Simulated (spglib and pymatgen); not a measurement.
Space group P-3m1 (No. 164); a = 5.843 Å, b = 5.843 Å, c = 7.179 Å, α = 90.00°, β = 90.00°, γ = 120.00°

| atom | site | symmetry | x | y | z |
|---|---|---|---|---|---|
| Ba | 2d | 3m. | 0.6667 | 0.3333 | 0.3359 |
| Ba | 1a | -3m. | 0.0000 | 0.0000 | 0.0000 |
| Mg | 1b | -3m. | 0.0000 | 0.0000 | 0.5000 |
| Ta | 2d | 3m. | 0.3333 | 0.6667 | 0.1768 |
| O | 6i | .m. | 0.1721 | 0.3442 | 0.3246 |
| O | 3e | .2/m. | 0.0000 | 0.5000 | 0.0000 |

All Mg atoms are moved by 0.15 Å along [001], the rest is kept.

Problem. Which space group has the crystal after this change?

Solution. Trigonal, point group 3m (order 6, from 12), Pearson symbol hP15. (No energy is implied.) Sites in one of the equivalent settings:

Space group P3m1 (No. 156); a = b = 5.8434 Å, c = 7.1787 Å, α = β = 90.00°, γ = 120.00°

```json
[
 {"atom": "Ba", "site": "1b", "symmetry": "3m.", "x": "0.3333", "y": "0.6667", "z": "0.6641"},
 {"atom": "Ba", "site": "1c", "symmetry": "3m.", "x": "0.6667", "y": "0.3333", "z": "0.3359"},
 {"atom": "Ba", "site": "1a", "symmetry": "3m.", "x": "0.0000", "y": "0.0000", "z": "0.0000"},
 {"atom": "Mg", "site": "1a", "symmetry": "3m.", "x": "0.0000", "y": "0.0000", "z": "0.5209"},
 {"atom": "Ta", "site": "1b", "symmetry": "3m.", "x": "0.3333", "y": "0.6667", "z": "0.1768"},
 {"atom": "Ta", "site": "1c", "symmetry": "3m.", "x": "0.6667", "y": "0.3333", "z": "0.8232"},
 {"atom": "O", "site": "3d", "symmetry": ".m.", "x": "0.3442", "y": "0.1721", "z": "0.6754"},
 {"atom": "O", "site": "3d", "symmetry": ".m.", "x": "0.1721", "y": "0.3442", "z": "0.3246"},
 {"atom": "O", "site": "3d", "symmetry": ".m.", "x": "0.0000", "y": "0.5000", "z": "0.0000"}
]
```

Structure: Materials Project mp-6325, relaxed with DFT. (spglib and pymatgen; tolerance 0.01 Å.)
